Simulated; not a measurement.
A run for the program: R-CAM-B3LYP/def2-TZVPP on C2H6O2 (SMILES OCCO).

Input for the program:
```yaml
crystal:
  periodic: [false, false, false]
  atoms:
    - {symbol: O, position_ang: [1.65904513, -0.49235823, 0.13170950]}
    - {symbol: C, position_ang: [0.73679847, 0.58395211, 0.12954025]}
    - {symbol: C, position_ang: [-0.62450087, 0.15341527, -0.36992054]}
    - {symbol: O, position_ang: [-1.09792822, -0.84706074, 0.53514003]}
    - {symbol: H, position_ang: [1.23232948, -1.21991430, 0.60124016]}
    - {symbol: H, position_ang: [0.63181296, 1.01285356, 1.13447630]}
    - {symbol: H, position_ang: [1.14491558, 1.35294597, -0.52819495]}
    - {symbol: H, position_ang: [-0.53111548, -0.25411902, -1.38229450]}
    - {symbol: H, position_ang: [-1.30399253, 1.01415028, -0.39404865]}
    - {symbol: H, position_ang: [-1.84736450, -1.30386491, 0.14235241]}
basis:
  gaussian:
    orbitals: def2-TZVPP
hamiltonian:
  xc: {name: CAM-B3LYP}
scf: {lower_state_search: off}
```

The log:

```
WARN dft: RAYON_NUM_THREADS=2 ignored (pool sized by the plan → 2); use --threads N
Functional definition: CAM-B3LYP
these checks for a lower state are left out or cut short: stability, starts, cluster_reference, orbital_swaps, neighbouring_geometries, increment
integrals: 0.12 GiB planned
1016 factors; their error is unknown
integrals: 0.15 GiB planned
264 factors; integrals over basis functions are off by at most 1.0e-5 eV
mean field: 1.12 GiB planned
mean field evaluation 1: about -6259.6077 eV, gradient 6.0e1 eV
mean field evaluation 2: about -6257.7716 eV, gradient 7.0e1 eV
mean field evaluation 4: about -6265.8051 eV, gradient 2.3e0 eV
mean field evaluation 8: about -6265.8038 eV, gradient 5.9e-2 eV
mean field evaluation 16: about -6265.8038 eV, gradient 3.6e-6 eV
mean field -6265.80380437 eV, -230.2640426964 hartree, gradient 3.6e-6 eV, S^2 0.000000; 0 other end points of the search recorded, 0 dependent functions left out
reference -6265.80392525 eV, -230.2640471386 hartree; 17, 17 occupied and 191, 191 virtual orbitals, 1016 factors
Total energy: -6265.80392525 eV, -230.2640471386 hartree
Checks for a lower state left out: stability, starts, cluster_reference, orbital_swaps, neighbouring_geometries, increment
```

Self-consistency was reached.

Cost: around 3 core-seconds (rough).
